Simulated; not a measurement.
# Si on Mo(100): change of the work function, part 3 of 4

Aim: the work function of Mo(100) at several coverages of Si (hollow site), and the dipole that each adsorbate carries.

Plane-wave DFT, PBE, built-in PAW.

So far, work function, upper face (eV): step 2 (the clean slab) 3.83; step 3 (37 atoms, coverage 0.111 ML, cell 3x3) 4.08.

### Step 4. Adsorbate added, k-mesh 6×6×1, coverage 0.25 ML

System of this step: Si/Mo(100). The cell holds 17 atoms: 16 Mo and 1 Si. Its edges and angles: a = 6.300 Å, b = 6.300 Å, c = 24.176 Å, α = 90.0°, β = 90.0°, γ = 90.0°. Vacuum lies along c.

Another coverage, to see how the dipoles act on each other as their distance changes.

input.yaml

```yaml
crystal:
  lattice:
    - [6.3, 0.0, 0.0]
    - [0.0, 6.3, 0.0]
    - [0.0, 0.0, 24.1764674909]
  atoms:
    - { symbol: Mo, position: [0.25, 0.25, 0.3722628214] }
    - { symbol: Mo, position: [0.0, 0.0, 0.4374088152] }
    - { symbol: Mo, position: [0.25, 0.25, 0.5053249339] }
    - { symbol: Mo, position: [0.0, 0.0, 0.5624823511] }
    - { symbol: Mo, position: [0.25, 0.75, 0.3722628214] }
    - { symbol: Mo, position: [0.0, 0.5, 0.4374088152] }
    - { symbol: Mo, position: [0.25, 0.75, 0.5053249339] }
    - { symbol: Mo, position: [0.0, 0.5, 0.5624823511] }
    - { symbol: Mo, position: [0.75, 0.25, 0.3722628214] }
    - { symbol: Mo, position: [0.5, 0.0, 0.4374088152] }
    - { symbol: Mo, position: [0.75, 0.25, 0.5053249339] }
    - { symbol: Mo, position: [0.5, 0.0, 0.5624823511] }
    - { symbol: Mo, position: [0.75, 0.75, 0.3722628214] }
    - { symbol: Mo, position: [0.5, 0.5, 0.4374088152] }
    - { symbol: Mo, position: [0.75, 0.75, 0.5053249339] }
    - { symbol: Mo, position: [0.5, 0.5, 0.5624823511] }
    - { symbol: Si, position: [0.25, 0.25, 0.6277371786] }
kpoints:
  mp_grid: { grid: [6, 6, 1] }
hamiltonian:
  xc: pbe
scf:
  occupations: { method: fermi_dirac, width: 0.1 }
  convergence: { dr2_threshold: 1.0e-08 }
efield:
  axis: 3
  dipole_correction: true
  ramp_position: 0.97
  ramp_width: 0.06
relax:
  f_tol: 0.02
  max_steps: 60
  constraints: [{ sites: [0, 1, 4, 5, 8, 9, 12, 13] }]
output:
  dos: { projected: true, e_range: [-8, 4] }
  write_potential: true
  write_density: true
  volumetric_format: npy
  elf: true
```

Command:

```
$ dft run input.yaml --threads 4 --pin off --max-ram 16384MiB --backend cpu --events-out ev --progress --plain --runs-dir out
```

Numbers of over 12 decimals in the logs are rounded to 6 here.

The program printed:

```text
[...]
Crystal: 17 atoms, lattice volume = 959.564 Å³
Basis set: ecut = 420 eV, 18805 PW (Γ), exchange–correlation on 90×90×324 points (8 copies of the dense FFT grid, shifted against one another)
Bands: 137, of which v1, the nominal top of the filled ones, is band 114 counted from 1 (113 counted from 0)
Symmetry: 8 space group operations
[...]
k-points: 10 of 36
[...]
SCF iter   1: F=—  HF=-79917.454115 eV  |F-HF|=—  |Δ(HF+E_count)|=         —  Δρ=6.73e-3  dr2=1.04e0  ethr=1.77e-3  p=-0.069 e·Å  D=-1.29e-2 V/Å  ΔV_dip=0.31 eV  dr2_dipole=1.39e-1  V_vac-E_F(+/−)=4.52/4.21 eV  ⟨swp⟩=9.2  Hψ=6729  notcnv=0
[...]
SCF iter  10: F=-79917.355303 eV  HF=-79917.355303 eV  |F-HF|=9.39e-9  |Δ(HF+E_count)|=   2.25e-8  Δρ=5.93e-7  dr2=5.09e-9  ethr=4.39e-12  p=-0.158 e·Å  D=-2.97e-2 V/Å  ΔV_dip=0.72 eV  dr2_dipole=3.19e-10  V_vac-E_F(+/−)=4.59/3.87 eV  ⟨swp⟩=9.3  Hψ=10411  notcnv=0
SCF 1 converged in 10 iterations: F = -79917.355303 eV  dr2 = 5.09e-9
[...]
relax step   1: F+E_penalty+E_count = -79917.35530274 eV  Δ(F+E_penalty+E_count) = +0.000e0 eV  max|allowed force component| = 2.367e0 eV/Å  Δτ_max = 0.0000 Å  (10 SCF iters, accepted)
[...]
SCF iter  10: F=-79917.820264 eV  HF=-79917.820264 eV  |F-HF|=4.45e-9  |Δ(HF+E_count)|=   2.66e-8  Δρ=2.69e-7  dr2=7.98e-10  ethr=4.39e-12  p=-0.142 e·Å  D=-2.68e-2 V/Å  ΔV_dip=0.65 eV  dr2_dipole=3.26e-11  V_vac-E_F(+/−)=4.52/3.87 eV  ⟨swp⟩=9.3  Hψ=8501  notcnv=0
SCF 2 converged in 10 iterations: F = -79917.820264 eV  dr2 = 7.98e-10
relax step   2: F+E_penalty+E_count = -79917.82026434 eV  Δ(F+E_penalty+E_count) = -4.650e-1 eV  max|allowed force component| = 9.613e-1 eV/Å  Δτ_max = 0.1994 Å  (10 SCF iters, accepted)
SCF iter   1: F=—  HF=-79917.916467 eV  |F-HF|=—  |Δ(HF+E_count)|=         —  Δρ=4.01e-3  dr2=3.70e-1  ethr=2.08e-3  p=-0.142 e·Å  D=-2.68e-2 V/Å  ΔV_dip=0.65 eV  dr2_dipole=2.38e-2  V_vac-E_F(+/−)=4.54/3.89 eV  ⟨swp⟩=4.4  Hψ=2741  notcnv=0
[...]
SCF iter   9: F=-79917.878017 eV  HF=-79917.878017 eV  |F-HF|=1.41e-8  |Δ(HF+E_count)|=   9.95e-8  Δρ=6.33e-7  dr2=8.48e-9  ethr=4.39e-12  p=-0.134 e·Å  D=-2.52e-2 V/Å  ΔV_dip=0.61 eV  dr2_dipole=7.33e-10  V_vac-E_F(+/−)=4.49/3.88 eV  ⟨swp⟩=12.5  Hψ=10385  notcnv=0
SCF 3 converged in 9 iterations: F = -79917.878017 eV  dr2 = 8.48e-9
relax step   3: F+E_penalty+E_count = -79917.87801748 eV  Δ(F+E_penalty+E_count) = -5.775e-2 eV  max|allowed force component| = 4.158e-1 eV/Å  Δτ_max = 0.1967 Å  (9 SCF iters, accepted)
[...]
relax step   4: F+E_penalty+E_count = -79917.89956379 eV  Δ(F+E_penalty+E_count) = -2.155e-2 eV  max|allowed force component| = 1.098e-1 eV/Å  Δτ_max = 0.0395 Å  (10 SCF iters, accepted)
[...]
relax step   5: F+E_penalty+E_count = -79917.90038079 eV  Δ(F+E_penalty+E_count) = -8.170e-4 eV  max|allowed force component| = 4.167e-2 eV/Å  Δτ_max = 0.0034 Å  (7 SCF iters, accepted)
SCF iter   1: F=—  HF=-79917.900487 eV  |F-HF|=—  |Δ(HF+E_count)|=         —  Δρ=3.31e-4  dr2=3.21e-3  ethr=1.26e-5  p=-0.133 e·Å  D=-2.50e-2 V/Å  ΔV_dip=0.61 eV  dr2_dipole=4.81e-4  V_vac-E_F(+/−)=4.48/3.88 eV  ⟨swp⟩=2.0  Hψ=2131  notcnv=0
[...]
SCF iter   7: F=-79917.900577 eV  HF=-79917.900577 eV  |F-HF|=6.04e-9  |Δ(HF+E_count)|=   3.54e-8  Δρ=3.52e-7  dr2=1.51e-9  ethr=4.39e-12  p=-0.133 e·Å  D=-2.50e-2 V/Å  ΔV_dip=0.60 eV  dr2_dipole=2.37e-10  V_vac-E_F(+/−)=4.48/3.88 eV  ⟨swp⟩=9.0  Hψ=10368  notcnv=0
SCF 6 converged in 7 iterations: F = -79917.900577 eV  dr2 = 1.51e-9
relax step   6: F+E_penalty+E_count = -79917.90057662 eV  Δ(F+E_penalty+E_count) = -1.958e-4 eV  max|allowed force component| = 1.504e-2 eV/Å  Δτ_max = 0.0058 Å  (7 SCF iters, accepted)
[...]
SCF converged after 7 iterations
Free energy (F): -79917.900577 eV
[...]
Internal energy: -79917.265775 eV  (E = F + TS)
E sigma→0 (E₀):  -79917.583176 eV
Entropy (-TS):   -0.634801 eV (-37.341 meV/atom)
Fermi energy:    2.616862 eV
Dipole field:    D = -0.025031 V/Å  (p = -0.132738 e·Å, saw-weighted, corrected)
Work function:   Φ+ = 4.4821 eV   Φ− = 3.8769 eV
[...]
--- Forces (eV/Å), atoms counted from 1 ---
  atom   1  Mo     0.00000000     0.00000000     1.60727109
  atom   2  Mo    -0.09610377    -0.09610377    -1.59017342
  atom   3  Mo     0.00000000     0.00000000     0.01456582
  atom   4  Mo     0.00016271     0.00016271     0.00529883
  atom   5  Mo     0.00000000    -0.00000000     1.63089685
  atom   6  Mo    -0.09610377     0.09610377    -1.59017342
  atom   7  Mo    -0.00000000     0.00000000     0.01504057
  atom   8  Mo     0.00016271    -0.00016271     0.00529883
  atom   9  Mo     0.00000000     0.00000000     1.63089685
  atom  10  Mo     0.09610377    -0.09610377    -1.59017342
  atom  11  Mo     0.00000000    -0.00000000     0.01504057
  atom  12  Mo    -0.00016271     0.00016271     0.00529883
  atom  13  Mo     0.00000000     0.00000000     1.41644489
  atom  14  Mo     0.09610377     0.09610377    -1.59017342
  atom  15  Mo     0.00000000    -0.00000000     0.00616020
  atom  16  Mo    -0.00016271    -0.00016271     0.00529883
  atom  17  Si     0.00000000    -0.00000000     0.00316129
  max |Σ_I F_I| component: 2.02e-5 eV/Å
--- Band table (eV; the first three rows and the last of 10) ---
  k-point 0: bands = [... 110 lower, 2.3411, 2.5820, 2.7148, 2.7148, 3.0252, 3.1356, 3.4094, 3.4094, ... 19 higher]
  k-point 1: bands = [... 110 lower, 2.4251, 2.5408, 2.5602, 2.7148, 2.8979, 2.9625, 3.2434, 3.3117, ... 19 higher]
  k-point 2: bands = [... 110 lower, 2.4349, 2.5381, 2.5415, 2.6041, 2.6334, 2.8912, 3.0137, 3.0851, ... 19 higher]
  k-point 9: bands = [... 110 lower, 2.1629, 2.2365, 2.3674, 2.4582, 2.4582, 2.4724, 2.4835, 2.9679, ... 19 higher]
--- Relaxed structure (6 steps of the walk, 6 accepted, 0 SCFs on fresh bases) ---
  F+E_penalty+E_count = -79917.90057662 eV   max|allowed force component| = 1.504e-2 eV/Å
  atoms:
    - { symbol: Mo, position: [0.25, 0.25, 0.372263] }
    - { symbol: Mo, position: [0.0, 0.0, 0.437409] }
    - { symbol: Mo, position: [0.25, 0.25, 0.503183] }
    - { symbol: Mo, position: [-0.00292466, -0.00292466, 0.564088] }
    - { symbol: Mo, position: [0.25, 0.75, 0.372263] }
    - { symbol: Mo, position: [0.0, 0.5, 0.437409] }
    - { symbol: Mo, position: [0.25, 0.75, 0.504947] }
    - { symbol: Mo, position: [-0.00292466, 0.502925, 0.564088] }
    - { symbol: Mo, position: [0.75, 0.25, 0.372263] }
    - { symbol: Mo, position: [0.5, 0.0, 0.437409] }
    - { symbol: Mo, position: [0.75, 0.25, 0.504947] }
    - { symbol: Mo, position: [0.502925, -0.00292466, 0.564088] }
    - { symbol: Mo, position: [0.75, 0.75, 0.372263] }
    - { symbol: Mo, position: [0.5, 0.5, 0.437409] }
    - { symbol: Mo, position: [0.75, 0.75, 0.503296] }
    - { symbol: Mo, position: [0.502925, 0.502925, 0.564088] }
    - { symbol: Si, position: [0.25, 0.25, 0.612812] }
```

Wall time 4.7 min (4 threads of Arm Neoverse V1, shared host); peak memory 3.3 GiB.

The steps of the relaxation:

| step | energy less that of the first step (eV) | largest force component (eV/Å) |
| --- | --- | --- |
| 1 | 0.0000 | 2.3666 |
| 2 | -0.4650 | 0.9613 |
| 3 | -0.5227 | 0.4158 |
| 4 | -0.5443 | 0.1098 |
| 5 | -0.5451 | 0.0417 |
| 6 | -0.5453 | 0.0150 |

The run keeps the 8 symmetry operations that it works with, so distortions that break them were not tested.

The atoms that moved most (Å):

| atom | dx | dy | dz | length |
| --- | --- | --- | --- | --- |
| Si17 | 0.000 | 0.000 | -0.361 | 0.361 |
| Mo3 | 0.000 | 0.000 | -0.052 | 0.052 |
| Mo15 | 0.000 | 0.000 | -0.049 | 0.049 |
| Mo16 | 0.018 | 0.018 | 0.039 | 0.047 |
| Mo8 | -0.018 | 0.018 | 0.039 | 0.047 |
| Mo12 | 0.018 | -0.018 | 0.039 | 0.047 |
| Mo4 | -0.018 | -0.018 | 0.039 | 0.047 |
| Mo11 | 0.000 | 0.000 | -0.009 | 0.009 |

Final coordinates:

```xyz
17
Lattice="6.3000 0.0000 0.0000 0.0000 6.3000 0.0000 0.0000 0.0000 24.1765" Properties=species:S:1:pos:R:3
Mo    1.5750    1.5750    9.0000
Mo    0.0000    0.0000   10.5750
Mo    1.5750    1.5750   12.1652
Mo   -0.0184   -0.0184   13.6377
Mo    1.5750    4.7250    9.0000
Mo    0.0000    3.1500   10.5750
Mo    1.5750    4.7250   12.2078
Mo   -0.0184    3.1684   13.6377
Mo    4.7250    1.5750    9.0000
Mo    3.1500    0.0000   10.5750
Mo    4.7250    1.5750   12.2078
Mo    3.1684   -0.0184   13.6377
Mo    4.7250    4.7250    9.0000
Mo    3.1500    3.1500   10.5750
Mo    4.7250    4.7250   12.1679
Mo    3.1684    3.1684   13.6377
Si    1.5750    1.5750   14.8156
```

Numbers from this step:

- energy at zero smearing: -79917.5832 eV
- work function, upper face: 4.482 eV
- work function, lower face: 3.877 eV
- dipole along the normal: -0.1327 e·Å
- step between the vacuum levels: 0.6052 eV

The density of states has structure finer than the step of the table below, so its rows give means over 0.25 eV, whole bins alone (the curve runs from -8 to 1.68 eV). Peaks (eV: height): -3.070: 33.3, -2.530: 50.4, -2.440: 75.1, -2.350: 37.7, -0.450: 43.5, -0.210: 40.4, 1.440: 41.5.

Table of density of states by energy, zero at the Fermi level; means over each step:

energy (eV), density of states (states/eV a cell) and a bar:
```
    -7.75        5.9 #####
    -7.50        2.2 ##
    -7.25        0.0 
    -7.00        0.0 
    -6.75        0.0 
    -6.50        0.0 
    -6.25        0.0 
    -6.00        0.0 
    -5.75        1.2 #
    -5.50        1.8 ##
    -5.25        2.0 ##
    -5.00        1.9 ##
    -4.75        3.5 ###
    -4.50       10.5 #########
    -4.25       14.1 ############
    -4.00       18.9 ################
    -3.75       17.8 ###############
    -3.50       17.0 ###############
    -3.25       20.4 ##################
    -3.00       27.0 ########################
    -2.75       17.1 ###############
    -2.50       34.4 ##############################
    -2.25       21.6 ###################
    -2.00       19.9 #################
    -1.75       18.4 ################
    -1.50       20.5 ##################
    -1.25       17.9 ################
    -1.00       18.5 ################
    -0.75       16.0 ##############
    -0.50       26.0 #######################
    -0.25       31.3 ###########################
     0.00       17.8 ################
     0.25        8.6 #######
     0.50       17.3 ###############
     0.75       12.4 ###########
     1.00       19.5 #################
     1.25       23.3 ####################
     1.50       31.0 ###########################
```

Projected DOS per atom over height of the atomic layer and energy from the Fermi level. Layers: Mo4 Mo4 Mo4 Mo4 Si from below.

Ten even steps from '_' (0.00 states/eV) to '@' (3.25 states/eV), each cell a mean:
```
##======..
--------..
==::..::..
--....::..
@@--::##::
++....==..
--::::--::
==--------
--------::
==++**++::
--**++--..
--==--::::
..====::..
..--==..__
__....____
__________
__________
__________
__________
__________
__________
______..##
```
Columns: height of the atomic layer (Å) from 9 to 14.8 (not evenly spaced); rows upwards: energy from the Fermi level (eV) from -7.96 to 1.65.

ELF in the ca plane at fractional y = 0.250, with atoms of Mo and Si within 0.2 Å of it. It is the smooth field of the valence electrons, not physical close to the nuclei.

Ten even steps from '0' (0.00) to '9' (0.85), each cell a mean:
```
01122222234444432234444454421000000000000000
00111234333454333323443332110000000000000000
00001378763443377752344321000000000000000000
00001486673342485772244211000000000000000000
00001486673342485772244211000000000000000000
00001377763443367752343321000000000000000000
00111233333454323323443332210000000000000000
01122222234444432234444455431000000000000000
01123333344444543344445777753200000000000000
00112222234444321234457899975310000000000000
00011256643453356533577789997420000000000000
00001487773342487862475358998521000000000000
00000485573232474662463367998531000000000000
00001387773342487862475458998521000000000000
00011256643453355533577789997420000000000000
00112222234444321234457899975310000000000000
01123333344444543344445777753200000000000000
```
Columns run along c (16.0 Å, from fractional 0.26 to 0.92 of the cell), rows up along a (6.3 Å). Atoms in or near the plane, at fractional coordinates: Mo at (0.37, 0.25), Mo at (0.50, 0.25), Mo at (0.37, 0.75), Mo at (0.50, 0.75), Si at (0.61, 0.25).

Electrostatic potential energy in the ca plane at fractional y = 0.250, with atoms of Mo and Si within 0.2 Å of it. With pseudopotentials it is smooth inside the atoms' cores, unlike the true potential.

Values in eV, 9 rows by 16 columns, each cell a mean:
```
  6   5  -4  -2   4  -2  -4   4   6   7   7   7   7   7   7   7
  6   1 -45 -34   3 -33 -46   2   7   7   7   7   7   7   7   7
  6   0 -52 -41   2 -39 -53   1   7   7   7   7   7   7   7   7
  6   4 -11  -6   4  -7 -11   4   6   7   7   7   7   7   7   7
  6   5   2   3   4   3   2   4   4   6   7   7   7   7   7   7
  6   3 -23 -16   3 -17 -22   1 -16  -4   6   7   7   7   7   7
  6  -1 -56 -45   1 -46 -55  -5 -52 -22   6   7   7   7   7   7
  6   2 -33 -24   3 -25 -32   0 -25  -8   6   7   7   7   7   7
  6   5   1   2   4   1   1   4   3   5   7   7   7   7   7   7
```
Columns run along c (16.0 Å, from fractional 0.26 to 0.92 of the cell; values clipped at the 3rd and 97th percentile), rows up along a (6.3 Å). Atoms in or near the plane, at fractional coordinates: Mo at (0.37, 0.25), Mo at (0.50, 0.25), Mo at (0.37, 0.75), Mo at (0.50, 0.75), Si at (0.61, 0.25).

Valence density in the ca plane at fractional y = 0.250, with atoms of Mo and Si within 0.2 Å of it. It is the smooth field of the valence electrons, not physical close to the nuclei.

Ten steps, logarithmic in the rise over the least value, from '0' (0.0 e/Å³) to '9' (6.5 e/Å³), each cell a mean:
```
00001223333333333333332211000000000000000000
00001245554333455543322110000000000000000000
00002478875333579874321100000000000000000000
00012589985333699985321100000000000000000000
00012589985333699985321100000000000000000000
00002478875333578874321100000000000000000000
00001245543333355543322110000000000000000000
00001223333333333333332211000000000000000000
00001123333333333333333222100000000000000000
00001234443333344433333333210000000000000000
00001367764333467754344443210000000000000000
00002589985333689974444333321000000000000000
00012599996334799985443223321000000000000000
00002589985333689974444333321000000000000000
00001367764333467754344443210000000000000000
00001234443333344433333332210000000000000000
00001123333333333333333221100000000000000000
```
Columns run along c (16.0 Å, from fractional 0.26 to 0.92 of the cell), rows up along a (6.3 Å). Atoms in or near the plane, at fractional coordinates: Mo at (0.37, 0.25), Mo at (0.50, 0.25), Mo at (0.37, 0.75), Mo at (0.50, 0.75), Si at (0.61, 0.25).

The relaxation took 6 steps and lowered the energy by 0.55 eV; the largest force on the free atoms ends at 0.015 eV/Å.

By hand: a sheet of dipoles makes a step −p/(ε₀A) in the electron's potential. With e/ε₀ = 180.95 V·Å, p = -0.1327 e·Å and A = 39.69 Å², that is −180.95 × (-0.1327) / 39.69 = +0.605 eV, and the two vacuum levels of the run differ by +0.605 eV.

The covered face has 4.48 eV, +0.65 eV against the clean one; the bare back face has moved by +0.02 eV, a measure of how thin the slab is.

### Step 5. Adsorbate added, k-mesh 6×6×1, coverage 0.5 ML

System of this step: Si/Mo(100). The cell holds 18 atoms: 16 Mo and 2 Si. Its edges and angles: a = 6.300 Å, b = 6.300 Å, c = 24.176 Å, α = 90.0°, β = 90.0°, γ = 90.0°. Vacuum lies along c.

Another coverage, to see how the dipoles act on each other as their distance changes.

Changes to input.yaml since step 4:

```diff
@@ -23,2 +23,3 @@
     - { symbol: Si, position: [0.25, 0.25, 0.6277371786] }
+    - { symbol: Si, position: [0.75, 0.75, 0.6277371786] }
 kpoints:
```

The program printed:

```text
[...]
Crystal: 18 atoms, lattice volume = 959.564 Å³
Basis set: ecut = 420 eV, 18805 PW (Γ), exchange–correlation on 90×90×324 points (8 copies of the dense FFT grid, shifted against one another)
Bands: 140, of which v1, the nominal top of the filled ones, is band 116 counted from 1 (115 counted from 0)
Symmetry: 16 space group operations
[...]
- { symbol: Mo, position: [2.3614816669778576e-18, 0.5, 0.565650] }
[...]
- { symbol: Mo, position: [0.75, 0.75, 0.372263] }
    - { symbol: Mo, position: [0.5, 0.5, 0.437409] }
    - { symbol: Mo, position: [0.75, 0.75, 0.501488] }
    - { symbol: Mo, position: [0.5, 0.5, 0.565650] }
    - { symbol: Si, position: [0.25, 0.25, 0.613401] }
    - { symbol: Si, position: [0.75, 0.75, 0.613401] }
[key lines of the parts left out:]
SCF converged after 5 iterations
Free energy (F): -80555.896631 eV
Fermi energy:    2.593590 eV
Dipole field:    D = -0.043283 V/Å  (p = -0.229524 e·Å, saw-weighted, corrected)
Work function:   Φ+ = 4.9684 eV   Φ− = 3.9219 eV
```

Elapsed: 4.1 min, on 4 threads; peak memory 3.3 GiB.

The steps of the relaxation:

| step | energy less that of the first step (eV) | largest force component (eV/Å) |
| --- | --- | --- |
| 1 | 0.0000 | 2.3724 |
| 2 | -1.1919 | 0.8477 |
| 3 | -1.3017 | 0.2243 |
| 4 | -1.3231 | 0.0239 |
| 5 | -1.3232 | 0.0084 |

Forces are held to the 16 operations that the run works with; a distortion that breaks them can't arise in this run.

The atoms that moved most (Å):

| atom | dx | dy | dz | length |
| --- | --- | --- | --- | --- |
| Si18 | 0.000 | 0.000 | -0.347 | 0.347 |
| Si17 | 0.000 | 0.000 | -0.347 | 0.347 |
| Mo3 | 0.000 | 0.000 | -0.093 | 0.093 |
| Mo15 | 0.000 | 0.000 | -0.093 | 0.093 |
| Mo12 | 0.000 | 0.000 | 0.077 | 0.077 |
| Mo16 | 0.000 | 0.000 | 0.077 | 0.077 |
| Mo8 | 0.000 | 0.000 | 0.077 | 0.077 |
| Mo4 | 0.000 | 0.000 | 0.077 | 0.077 |

The relaxed structure:

```
Mo Si
1.0
     6.30000    0.00000    0.00000
     0.00000    6.30000    0.00000
     0.00000    0.00000   24.17647
Mo Si
16 2
Direct
  0.25000 0.25000 0.37226
  0.00000 0.00000 0.43741
  0.25000 0.25000 0.50149
  0.00000 0.00000 0.56565
  0.25000 0.75000 0.37226
  0.00000 0.50000 0.43741
  0.25000 0.75000 0.50415
  0.00000 0.50000 0.56565
  0.75000 0.25000 0.37226
  0.50000 0.00000 0.43741
  0.75000 0.25000 0.50415
  0.50000 0.00000 0.56565
  0.75000 0.75000 0.37226
  0.50000 0.50000 0.43741
  0.75000 0.75000 0.50149
  0.50000 0.50000 0.56565
  0.25000 0.25000 0.61340
  0.75000 0.75000 0.61340
```

The density of states has structure finer than the step of the table below, so its rows give means over 0.25 eV, whole bins alone (the curve runs from -8 to 1.8 eV). Peaks (eV: height): -2.650: 40.1, -2.560: 39.0, -0.390: 43.6, -0.210: 44.2, 1.170: 51.0, 1.500: 42.5, 1.710: 40.6.

The density of states by energy, zero at the Fermi level; means over each step:

| energy (eV) | density of states (states/eV a cell) |
| --- | --- |
| -7.75 | 3.07 |
| -7.50 | 4.60 |
| -7.25 | 2.91 |
| -7.00 | 1.81 |
| -6.75 | 0.0249 |
| -6.50 | 0 |
| -6.25 | 0 |
| -6.00 | 0 |
| -5.75 | 0.508 |
| -5.50 | 1.67 |
| -5.25 | 1.88 |
| -5.00 | 2.13 |
| -4.75 | 2.83 |
| -4.50 | 11.0 |
| -4.25 | 14.0 |
| -4.00 | 17.1 |
| -3.75 | 20.8 |
| -3.50 | 18.0 |
| -3.25 | 19.2 |
| -3.00 | 28.3 |
| -2.75 | 18.0 |
| -2.50 | 28.0 |
| -2.25 | 28.1 |
| -2.00 | 19.6 |
| -1.75 | 21.0 |
| -1.50 | 19.9 |
| -1.25 | 21.0 |
| -1.00 | 21.8 |
| -0.75 | 16.1 |
| -0.50 | 24.6 |
| -0.25 | 33.2 |
| 0.00 | 21.2 |
| 0.25 | 6.04 |
| 0.50 | 11.1 |
| 0.75 | 13.9 |
| 1.00 | 17.7 |
| 1.25 | 25.9 |
| 1.50 | 32.4 |

The relaxation took 5 steps and lowered the energy by 1.3 eV; the largest force on the free atoms ends at 0.0084 eV/Å.

The covered face has 4.97 eV, +1.14 eV against the clean one; the bare back face has moved by +0.06 eV, a measure of how thin the slab is.

[end of part 3 of 4]

[Logs are printed without paths, hosts, clocks, repeated set-up lines and the standing remarks that a program may print on its own settings, such as how far it seeks lower states.]

[Hosts, paths, dates, database ids (printed as entryN), source tags and the programs' standing remarks are cut or masked in the printed files.]

[Maps of the electrostatic potential energy from the program leave out the sawtooth potential of an applied field or a dipole correction, so their vacuum need not be flat; planar profiles and work functions include it.]

[The density of states shown here was stored with 400 of the rows of the run's finer table, so its peaks can read low, often by over a quarter, or be missed, and its means over a window can be off by a tenth or more.]
